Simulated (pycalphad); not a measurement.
**Effect of Zn content in Al-Zn-Sn**

All values are pycalphad results on the COST 507 light-alloy database (1999) (1 atm), not direct measurements. The database dates from 1999; later assessments differ in places, in temperatures and in the compounds included. Phase fractions are per mole of atoms.

### Question
One of these alloys has its liquidus at 623 °C, its solidus at 197 °C, and holds fcc 0.99, liquid 0.01 at 307 °C. Which?
A) Al-13.78Zn-1.753Sn (wt.%)
B) Al-44.35Zn-1.411Sn (wt.%)
C) Al-19.87Zn-1.685Sn (wt.%)
D) Al-25.5Zn-1.622Sn (wt.%)

### Answer
C, Al-19.87Zn-1.685Sn (wt.%). The others: Al-13.78Zn-1.753Sn (wt.%), liquidus 634, solidus 197; Al-25.5Zn-1.622Sn (wt.%), liquidus 613, solidus 197; Al-44.35Zn-1.411Sn (wt.%), liquidus 575, solidus 198
